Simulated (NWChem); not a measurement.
```csv
,SMILES,formula,geometry optimised at
A,C1(CC1)[SiH3],C3H8Si,PBE0/def2-SVP
B,[Si](F)Cl,"SiClF, singlet",PBE-D3(BJ)/def2-SVP
C,C=CO[SiH2]O,C2H6O2Si,PBE0/def2-SVP
D,C=C=C1OCO1,C4H4O2,B3LYP/6-31G* (spherical d)
```

### Question
Rank by solvation free energy in water, lowest first, as NWChem gives it at B3LYP/6-31G* with SMD on gas-phase geometries. Flexible species stand in one conformer each, which need not be the lowest.

### Answer
C (-4.1 kcal/mol), D (-2.7 kcal/mol), B (-1.1 kcal/mol), A (1.3 kcal/mol)
